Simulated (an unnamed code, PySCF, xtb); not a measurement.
Process, species as SMILES: CC(C)C=O + 3 C (CH4) -> C=O (CH2O) + 3 CC (C2H6)
Each molecule is optimised on its own at B3LYP-D3(BJ)/def2-TZVP (unnamed code), one conformer each, not searched for the lowest.

Quantity: bond separation energy (enthalpy at 298 K, with B3LYP-D3(BJ) rigid-rotor harmonic-oscillator terms from PySCF), in eV. Valence correlation only, unless marked. Spin-orbit coupling is left out. Non-relativistic. CBS marks a two-point X^-3 extrapolation of the correlation energy; Hartree-Fock from the larger set. [CCSD(T)-MP2]/basis is that difference in the basis named.

```
level                                                     program  bond separation energy (eV)
-------------------------------------------------  --------------  ---------------------------
GFN1-xTB                                                      xtb                         0.72
PBE/def2-TZVPD                                            unnamed                         0.71
PBE-D4/def2-TZVPD                                 unnamed + dftd4                         0.77
r2SCAN-D3(BJ)/def2-TZVPD                          unnamed + dftd3                         0.83
B97M-V/def2-TZVPD                                         unnamed                         0.82
PBE0/STO-3G                                               unnamed                         0.51
BHLYP-D3(BJ)/def2-TZVPD                           unnamed + dftd3                         0.73
r2SCAN0-D4/def2-TZVPD                             unnamed + dftd4                         0.79
B2GP-PLYP/def2-TZVPD                                      unnamed                         0.73
RPA@PBE/cc-pVTZ                                           unnamed                         0.66
RI-MP2/CBS(cc-pVTZ,cc-pVQZ)+[CCSD(T)-MP2]/cc-pVTZ         unnamed                          [?]
```

Question: Fill in the missing entries.

Answer: 
- RI-MP2/CBS(cc-pVTZ,cc-pVQZ)+[CCSD(T)-MP2]/cc-pVTZ, bond separation energy (eV): 0.76
